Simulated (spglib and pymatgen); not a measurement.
Simulated powder pattern, Cu Kα, λ = 1.54184 Å (kinematic, ideal powder, no thermal factors, no anomalous dispersion; the 14 strongest lines at most, above 1 %, up to 2θ = 90°):

| 2θ (°) | I/Imax (%) |
|---|---|
| 22.31 | 20 |
| 22.72 | 8.7 |
| 31.75 | 43 |
| 32.05 | 100 |
| 39.40 | 22 |
| 45.52 | 29 |
| 46.39 | 9.5 |
| 56.75 | 38 |
| 57.31 | 22 |
| 66.34 | 8.6 |
| 67.02 | 12 |
| 75.42 | 7.3 |
| 75.59 | 8.1 |
| 76.88 | 7.1 |

Q: To which candidate does the pattern belong?
A) BaTbMn2O5, P4/mmm (No. 123), a = b = 3.9854 Å, c = 7.8288 Å, α = β = γ = 90.00°
B) BaTbMn2O6, P-1 (No. 2), a = 5.5826 Å, b = 7.7902 Å, c = 11.1442 Å, α = γ = 90.00°, β = 89.90°
C) Ba2TbTaO6, Fm-3m (No. 225), a = b = c = 8.5600 Å, α = β = γ = 90.00°
D) Ba2TbSnO6, Fm-3m (No. 225), a = b = c = 8.6562 Å, α = β = γ = 90.00°

A: A, BaTbMn2O5, P4/mmm (No. 123), a = b = 3.9854 Å, c = 7.8288 Å, α = β = γ = 90.00°

Other candidates: Ba2TbSnO6, DFT-relaxed, Materials Project mp-1228305; BaTbMn2O6, DFT-relaxed, Materials Project mp-1200431; Ba2TbTaO6, DFT-relaxed, Materials Project mp-1207065.

Structure: Materials Project mp-867514, relaxed with DFT. Analysis: spglib and pymatgen, 0.01 Å.
